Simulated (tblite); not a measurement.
C₂H₁₀Ge₂Si₂, singlet, geometry from GFN2-xTB; GFN1-xTB with ALPB(water) (tblite).

The tblite input:
```
$ tblite run mol.xyz --method gfn1 --charge 0 --spin 0 --alpb water --json tblite.json --no-restart

# file mol.xyz
16

C      4.91004669     1.82373781     0.44081575
C      3.82874442     1.35558418     0.68150187
Si     2.16518053     0.62401515     1.02144133
Si     1.38616395    -0.47907934    -0.87188858
Ge    -0.85568935    -1.14636327    -0.56825124
Ge    -2.40640449     0.45535251     0.27231692
H      5.85666207     2.23607648     0.23622839
H      2.33346635    -0.26185617     2.18434313
H      1.29374619     1.73961999     1.42587646
H      2.16752694    -1.67676516    -1.20626280
H      1.43112048     0.36908138    -2.07131784
H     -1.49864988    -1.74981515    -1.80250364
H     -0.96291931    -2.32869351     0.37835427
H     -3.82813056    -0.00356069     0.42366453
H     -2.51177323     1.70261222    -0.56168117
H     -2.04561555     0.98061138     1.63555322
```

Problem. Write the output that tblite gives for this input, abridged.

Solution. 
```
xTB calculator
 | screened Coulomb repulsion
 | Coulomb electrostatics
 |  * isotropic Klopman-Ohno-Mataga-Nishimoto electrostatics
 |  * onsite third-order electrostatics
 | DFT-D3(BJ) dispersion correction
 | Interactions (3)
 | [1] alpb/gbsa reaction field model
 | [2] cds contribution to solvation
 | [3] empirical free energy shift and standard state/solvent correction

halogen bonding energy    0.0000000000000E+00 Eh
repulsion energy          2.3683531479595E-01 Eh
dispersion energy        -7.2974118061395E-03 Eh
interaction energy        3.3017077520316E-04 Eh
number of electrons       3.4000000000000E+01 e
integral cutoff           4.0000000000000E+01 bohr

------------------------------------------------------------
  cycle        total energy    energy error   density error
------------------------------------------------------------
      1     -16.35251079527  -1.6582379E+01   4.2096522E-01
      2     -16.48262331225  -1.3011252E-01   2.6162337E-01
      3     -16.44362956944   3.8993743E-02   1.6088435E-01
      4     -16.57144358386  -1.2781401E-01   4.4125921E-02
      5     -16.58698886169  -1.5545278E-02   2.1905566E-02
      6     -16.59198956181  -5.0007001E-03   5.3156771E-03
      7     -16.59198194035   7.6214532E-06   3.2756720E-03
      8     -16.59200401549  -2.2075134E-05   7.5346514E-04
      9     -16.59200575872  -1.7432379E-06   2.0105280E-04
     10     -16.59200587797  -1.1924971E-07   5.4705589E-05
     11     -16.59200588180  -3.8242902E-09   1.0910176E-05
------------------------------------------------------------

electronic energy        -1.6821873955564E+01 Eh
total energy             -1.6592005881799E+01 Eh

Post processing:
 | Mayer-Wiberg bond orders

[Info] JSON dump of results written to 'tblite.json'
```
